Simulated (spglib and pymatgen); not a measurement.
## Ba2Sm(CuO2)3 structure problem

```cif
data_Ba2Cu3O6Sm
_chemical_formula_sum 'Ba2 Sm1 Cu3 O6'
_space_group_name_H-M_alt 'P4/mmm'
_space_group_IT_number 123
_space_group_name_Hall '-P 4 2'
_cell_length_a 3.90867
_cell_length_b 3.90867
_cell_length_c 12.16006
_cell_angle_alpha 90.000
_cell_angle_beta 90.000
_cell_angle_gamma 90.000
loop_
_atom_site_label
_atom_site_type_symbol
_atom_site_symmetry_multiplicity
_atom_site_Wyckoff_symbol
_atom_site_fract_x
_atom_site_fract_y
_atom_site_fract_z
_atom_site_occupancy
Ba1 Ba 2 g 0.00000 0.00000 0.19514 1
Sm1 Sm 1 b 0.00000 0.00000 0.50000 1
Cu1 Cu 2 h 0.50000 0.50000 0.36247 1
Cu2 Cu 1 c 0.50000 0.50000 0.00000 1
O1 O 4 i 0.00000 0.50000 0.37542 1
O2 O 2 h 0.50000 0.50000 0.14866 1
```

### Question
List the strongest reflections for Mo Kα radiation (λ = 0.71073 Å).

### Answer
Simulated powder pattern, Mo Kα, λ = 0.71073 Å (kinematic, ideal powder, no thermal factors, no anomalous dispersion; the 30 strongest lines at most, above 1 %, up to 2θ = 45°):

| 2θ (°) | I/Imax (%) | hkl |
|---|---|---|
| 3.35 | 28 | (001) |
| 10.06 | 6.1 | (003) |
| 10.43 | 11 | (100) |
| 12.41 | 4.4 | (102) |
| 14.51 | 100 | (103) |
| 14.77 | 58 | (110) |
| 16.80 | 4.7 | (005) |
| 17.03 | 20 | (104) |
| 17.91 | 14 | (113) |
| 20.01 | 4.6 | (114) |
| 20.20 | 6.8 | (006) |
| 20.95 | 34 | (200) |
| 25.12 | 14 | (116) |
| 25.58 | 42 | (213) |
| 25.87 | 6.0 | (107) |
| 26.98 | 4.5 | (205) |
| 27.13 | 10 | (214) |
| 27.96 | 6.1 | (117) |
| 29.06 | 3.9 | (108) |
| 29.26 | 8.8 | (206) |
| 29.80 | 11 | (220) |
| 31.77 | 6.1 | (207) |
| 33.30 | 9.3 | (303) |
| 33.42 | 11 | (310) |
| 33.52 | 5.4 | (217) |
| 35.64 | 5.4 | (1 0 10) |
| 36.27 | 4.3 | (226) |
| 39.36 | 6.5 | (316) |
| 39.67 | 10 | (323) |
| 41.71 | 6.4 | (2 1 10) |

The structure is the DFT-relaxed one (GGA, GGA+U or r2SCAN) of Materials Project entry mp-622576. Analysis: spglib and pymatgen, 0.01 Å.
